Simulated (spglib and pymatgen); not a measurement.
**W3(SeS2)2: a form to analyse**

```
CELL_PARAMETERS angstrom
      3.22621     0.00000     0.00000
     -1.61311     2.79398     0.00000
      0.00000     0.00000    29.16796
ATOMIC_POSITIONS crystal
  W  0.00000 0.00000 0.26883
  W  0.00000 0.00000 0.73117
  W  0.33333 0.66667 0.50000
  Se 0.00000 0.00000 0.55822
  Se 0.00000 0.00000 0.44178
  S  0.33333 0.66667 0.21586
  S  0.33333 0.66667 0.78414
  S  0.33333 0.66667 0.67820
  S  0.33333 0.66667 0.32180
```

### Question
Compute the reciprocal basis b1, b2, b3 (a_i·b_j = 2π δ_ij).

### Answer
rows in 1/Å:
```
1.9475  1.1244  0.0000
0.0000  2.2488  0.0000
0.0000  0.0000  0.2154
```

Zone volume 0.9434 Å⁻³.

### Question
Reduce the Γ-centred 8×8×1 Monkhorst–Pack mesh by symmetry and time reversal: how many points are left?

### Answer
10 of 64.

Structure: Materials Project mp-1025584, relaxed with DFT. By spglib and pymatgen, symprec 0.01 Å.
